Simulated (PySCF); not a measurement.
Level of theory: PySCF with B3LYP-D3(BJ)/def2-TZVP // M06-2X/def2-TZVP. Isolated molecules, 0 K electronic values unless said otherwise. B3LYP has the VWN-RPA correlation part, as in Gaussian. Delta-SCF ions had no search for a lower state. Excitations are Tamm–Dancoff values on a coarser integration grid. The basis has no diffuse functions, so Rydberg states are missing or too high.

Reference species (SMILES): `C1[C@@H]2O[C@H]12` (neutral, multiplicity 1).

```yaml
T1 excitation (TDA): 5.53 eV
vertical ionisation energy (Delta-SCF): 9.15 eV
HOMO–LUMO gap: 7.86 eV
```

Changed species: `C#COC`.

Problem. Give the shifts of the T1 excitation (TDA), vertical ionisation energy (Delta-SCF) and HOMO–LUMO gap.

Solution. the T1 excitation (TDA) goes up by 0.24 eV, to 5.77 eV; the vertical ionisation energy (Delta-SCF) goes up by 0.36 eV, to 9.51 eV; the HOMO–LUMO gap decreases by 0.16 eV, to 7.70 eV.
